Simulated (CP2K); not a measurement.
**Short convergence ladders for Rb (Im-3m, 1 atom in the cell)**

```
CELL_PARAMETERS angstrom
      4.90772     0.00000     0.00000
     -1.63591     4.62704     0.00000
     -1.63591    -2.31352     4.00714
ATOMIC_POSITIONS crystal
  Rb 0.00000 0.00000 0.00000
```

Base method: LDA (Pade form), GPW, DZVP-MOLOPT-SR-GTH basis, GTH-PADE potentials (GTH_POTENTIALS) (CP2K).

Base settings: CUTOFF = 500 Ry; REL_CUTOFF = 60 Ry; SMEAR/METHOD = FERMI_DIRAC; ELECTRONIC_TEMPERATURE = 1160.45 K; KPOINTS/SCHEME = MONKHORST-PACK 4 4 4; GAMMA_CENTERED = T; XC_FUNCTIONAL = PADE; Rb/BASIS_SET = DZVP-MOLOPT-SR-GTH; Rb/POTENTIAL = GTH-PADE-q9; METHOD = GPW.

**The k-point mesh at a smearing width of 0.3 eV**

In this ladder: ELECTRONIC_TEMPERATURE = 3481.36 K. Moved along: GAMMA_CENTERED.

| KPOINTS/SCHEME | free energy less the last step's (meV/atom) | pressure (GPa) |
|---|---|---|
| MONKHORST-PACK 3 3 3 | -31.76 | -0.34 |
| MONKHORST-PACK 4 4 4 | 6.47 | -0.26 |
| MONKHORST-PACK 5 5 5 | -1.18 | -0.28 |
| MONKHORST-PACK 6 6 6 | 0.34 | -0.28 |
| MONKHORST-PACK 8 8 8 | 0.04 | -0.28 |
| MONKHORST-PACK 9 9 9 | -0.01 | -0.28 |
| MONKHORST-PACK 11 11 11 | 0.00 | -0.28 |
| MONKHORST-PACK 13 13 13 | 0.00 | -0.28 |
| MONKHORST-PACK 16 16 16 | 0.00 | -0.28 |

Coarsest KPOINTS/SCHEME that holds the free energy within 1 meV/atom of the last step, with all finer ones: MONKHORST-PACK 6 6 6; the step before is off by 1.2 meV/atom.

Coarsest KPOINTS/SCHEME that holds the pressure within 0.05 GPa of the last step, with all finer ones: MONKHORST-PACK 4 4 4; the step before is off by 0.06 GPa.

**The width of Methfessel-Paxton smearing**

In this ladder: SMEAR/METHOD = METHFESSEL_PAXTON; ELECTRONIC_TEMPERATURE = default; KPOINTS/SCHEME = MONKHORST-PACK 7 7 7; GAMMA_CENTERED = default.

Narrow widths need finer meshes than wide ones, so the last steps can hold mesh noise.

| SIGMA | free energy less the last step's (meV/atom) |
|---|---|
| 1 eV | 1.00 |
| 0.5 eV | -0.85 |
| 0.3 eV | -1.54 |
| 0.2 eV | -1.11 |
| 0.1 eV | -0.19 |
| 0.05 eV | 0.00 |

Widest SIGMA that holds the free energy within 0.5 meV/atom of the last step, with all finer ones: 0.1 eV; the step before is off by 1.1 meV/atom.

On the base run: the starting cell has typed, rounded lattice constants, without a prior relaxation at this level. Its lattice was rescaled by up to half a per cent. Values carry the incompleteness of an atom-centred basis.
